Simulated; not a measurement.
A user runs the unnamed code on FeCu₂SnSe₄ (I-4, 8 atoms in the cell) and asks whether the run is sound. The aim is a self-consistent single point with DFT, PBEsol, plane waves, default PAW files made with PBE.

Cell that was meant: a = 7.1156 Å, b = 7.1156 Å, c = 7.1156 Å, α = 131.86°, β = 131.86°, γ = 70.44°.

Part of the input:

Input for the unnamed code:
```yaml
    - { symbol: Se, position: [0.115000, 0.116000, 0.487000] }
    - { symbol: Se, position: [0.372000, 0.885000, 0.001000] }
    - { symbol: Se, position: [0.884000, 0.371000, 0.999000] }
basis:
  ecutwfc: 170.0
kpoints:
  mp_grid: { grid: [3, 3, 3], shift: [0.5, 0.5, 0.5] }
hamiltonian:
```

Output (repeated stretches shortened):

```
   [... lines left out ...]
PAW frozen core: Se, regenerated for the run's functional, and the local potential with it
Initial density: superposition of atomic densities (chi_scale 0.1, normalization cell, long waves kept (reshape's long-wave potential 0.03 eV rms))
Starting moments: Σ|m| = 4 μB on 1 of 8 sites
Initial wavefunctions: pseudopotential atomic-orbital guess
Eigensolver: davidson
Functional: x = pbesol(κ = 0.804, μ = 0.12345679012345678), c = pbesol(β = 0.046)
SCF iter   1: F=—  HF=-45147.552045 eV  |F-HF|=—  |Δ(HF+E_count)|=         —  Δρ=2.11e-1 (↑2.10e-1 ↓2.11e-1)  dr2=2.27e2  dr2_m=9.77e-1  M=3.675 μB ∫|m|=3.915 μB  β_m=0.30  ethr=3.10e-3  ⟨swp⟩=5.7  Hψ=3329  notcnv=0  defer=3
Mixer restart at iter 1: flushing history
all-band conjugate gradients solve this SCF's bands
preconditioner: auto → Kerker (q_TF=auto, 2.555 Å⁻¹)
   [... lines left out ...]
SCF iter  15: F=—  HF=-45099.289277 eV  |F-HF|=—  |Δ(HF+E_count)|=   1.31e-6  S|Δr|=    0.00e0  Δρ=1.47e-5 (↑4.48e-6 ↓1.47e-5)  dr2=4.05e-7  dr2_m=8.97e-8  M=4.000 μB ∫|m|=4.089 μB  β_m=0.92  ethr=2.73e-9  ⟨swp⟩=2.0  Hψ=1564  notcnv=0  defer=109
SCF iter  16: F=-45099.289277 eV  HF=-45099.289277 eV  |F-HF|=1.29e-8  |Δ(HF+E_count)|=   1.07e-7  S|Δr|=    0.00e0  Δρ=4.20e-6 (↑2.46e-6 ↓4.20e-6)  dr2=7.10e-8  dr2_m=4.33e-9  M=4.000 μB ∫|m|=4.089 μB  ethr=7.58e-11  ⟨swp⟩=9.5  Hψ=4125  notcnv=0
SCF 1 converged in 16 iterations: F = -45099.289277 eV  dr2 = 7.10e-8
Stability not checked (fill_not_monotonic)
Magnetization: 4.0000 μB (68.0000 up, 64.0000 down)
Absolute magnetization: 4.0730 μB (∫|ρ↑−ρ↓|, with the PAW one-centre terms)
Spin contamination: 0.0349 ħ² per cell (⟨S²⟩ above its minimum at these occupations)
Per-site moments (μB) at R_I (Å): [(0.01765902077849424, 1.0278546704164098), (0.026768843270649365, 1.027802226356458), (3.375274175894063, 1.0305867334678966), (0.002097908688173081, 1.063482960161761), (0.058212259735243466, 1.027802226356458), [...]
   [... lines left out ...]
Free energy (F): -45099.289277 eV
Fermi energy:    7.226740 eV
   [... lines left out ...]
  atom   8  Se     0.22875137    -0.22764898    -0.12941453
--- Stress (GPa, compression-positive) ---
       -1.434090       0.000043      -0.000000
       -0.000043      -1.434090       0.000000
       -0.000000       0.000000       1.888078
  P = ⅓ Tr σ = -0.3267 GPa (-3.267 kbar)
  The stress holds the Pulay correction. Without it, at fixed plane waves, as pw.x and ABINIT print it: P = -569.6647 GPa
```

**Question.** Can these results be used? Check the input.

**Answer.** The run is not sound. The fault is a basis or grid far too coarse for these potentials. Far below the cutoff that the potentials were made for, the basis cannot represent the orbitals near the nuclei, and energies, forces and above all the stress go wrong. To fix it, restore the cutoff that the potentials need and check convergence. The run converged in 16 iterations without an error; against the sound input the free energy goes up by 21.9 eV/atom, the pressure goes from -4.28 to -0.33 GPa, the largest force goes from 0.797 to 0.348 eV/Å and the size of the net moment moves little (0.51 to 0.50 μB/atom). At a fixed set of plane waves, without the program's Pulay estimate, the pressure is -569.66 GPa against -4.32 GPa.

An input that runs soundly differs in these lines (not the only fix; some lines may just follow from the change or write a value another way):
```diff
-basis:
-  ecutwfc: 170.0
```

With that input, the run converged in 24 iterations: free energy E − TS (on the zero of these files) -45274.1228 eV; Fermi level (on the code's own zero) 7.99 eV; pressure -4.28 GPa; largest force (vector length) 0.797 eV/Å; size of the cell's spin moment 4.06 μB (DFT, PBEsol, plane waves, default PAW files made with PBE).

On the sound input: the starting cell was generated: these elements placed on a structure prototype, without a prior relaxation; it need not be a known phase or ordering of this composition. With one magnetic atom in the cell only a parallel order is possible. With a pressure of about -4 GPa the cell is away from its equilibrium volume at this level. The unnamed code's pressure includes its estimate of the finite-basis (Pulay) stress. Without a gap this mesh is coarse (it stands for a supercell whose shortest vector is 17 Å).
